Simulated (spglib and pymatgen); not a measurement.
## Nb6Si7Ni16: a form to analyse

Space group Fm-3m (No. 225); a = b = c = 11.1847 Å, α = β = γ = 90.00°

```csv
atom,site,symmetry,x,y,z
Nb,24e,4m.m,0.0000,0.0000,0.2042
Si,4b,m-3m,0.5000,0.5000,0.5000
Si,24d,m.mm,0.0000,0.2500,0.2500
Ni,32f,.3m,0.1686,0.1686,0.1686
Ni,32f,.3m,0.3832,0.3832,0.3832
```

Which reflections appear in the electron diffraction pattern down [210]?

one of each Friedel pair, out to 0.54 1/Å (kinematic intensities, thin crystal, no double diffraction; above 0.5 % of the strongest):

```tsv
hkl	g (1/Å)	d (Å)	I (%)
002	0.179	5.592	1.1
004	0.358	2.796	1.8
2 -4 0	0.400	2.501	5.5
2 -4 2	0.438	2.283	35
2 -4 -2	0.438	2.283	35
2 -4 4	0.536	1.864	0.5
2 -4 -4	0.536	1.864	0.5
006	0.536	1.864	100
```

Coordinates from mp-3640 of the Materials Project (computed, not measured). By spglib and pymatgen, symprec 0.01 Å.
